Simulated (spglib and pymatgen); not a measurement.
# Nd₃GaCo₃ structure problem

```
CELL_PARAMETERS angstrom
      2.10630    -5.14303     0.00000
      2.10630     5.14303     0.00000
      0.00000     0.00000    13.16921
ATOMIC_POSITIONS crystal
  Nd 0.79356 0.20644 0.39823
  Nd 0.20644 0.79356 0.60177
  Nd 0.20644 0.79356 0.89823
  Nd 0.79356 0.20644 0.10177
  Nd 0.50315 0.49685 0.25000
  Nd 0.49685 0.50315 0.75000
  Ga 0.50000 0.50000 0.50000
  Ga 0.50000 0.50000 0.00000
  Co 0.08416 0.91584 0.40169
  Co 0.91584 0.08416 0.59831
  Co 0.91584 0.08416 0.90169
  Co 0.08416 0.91584 0.09831
  Co 0.20125 0.79875 0.25000
  Co 0.79875 0.20125 0.75000
```

### Question
Give the reciprocal lattice vectors (with 2π) and the volume of the Brillouin zone.

### Answer
rows in 1/Å:
```
 1.4915  -0.6108   0.0000
 1.4915   0.6108   0.0000
 0.0000   0.0000   0.4771
```

Zone volume 0.8694 Å⁻³.

### Question
How many irreducible k-points remain of a Γ-centred 6×6×2 mesh, with time reversal?

### Answer
26 of 72.

Structure: Materials Project mp-1103877, relaxed with DFT. By spglib and pymatgen, symprec 0.01 Å.
